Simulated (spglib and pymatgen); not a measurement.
# SrIn3Hg structure problem

Space group I4mm (No. 107); a = b = 4.7172 Å, c = 12.6209 Å, α = β = γ = 90.00°

```tsv
atom	site	symmetry	x	y	z
Sr	2a	4mm	0.0000	0.0000	0.0066
In	4b	2mm.	0.0000	0.5000	0.2475
In	2a	4mm	0.0000	0.0000	0.3899
Hg	2a	4mm	0.0000	0.0000	0.6085
```

### Question
Which reflections appear in the electron diffraction pattern down [112]?

### Answer
one of each Friedel pair, out to 0.90 1/Å (kinematic intensities, thin crystal, no double diffraction; above 0.5 % of the strongest):

| hkl | g (1/Å) | d (Å) | I (%) |
|---|---|---|---|
| 1 -1 0 | 0.300 | 3.336 | 14 |
| 2 -2 0 | 0.600 | 1.668 | 100 |
| 2 2 -2 | 0.620 | 1.612 | 2.6 |
| 3 1 -2 | 0.689 | 1.452 | 31 |
| 1 3 -2 | 0.689 | 1.452 | 31 |
| 4 0 -2 | 0.863 | 1.159 | 1.4 |
| 0 4 -2 | 0.863 | 1.159 | 1.4 |
| 3 -3 0 | 0.899 | 1.112 | 2.0 |

The structure is the DFT-relaxed one (GGA, GGA+U or r2SCAN) of Materials Project entry mp-1218256. Worked out with spglib and pymatgen to 0.01 Å.
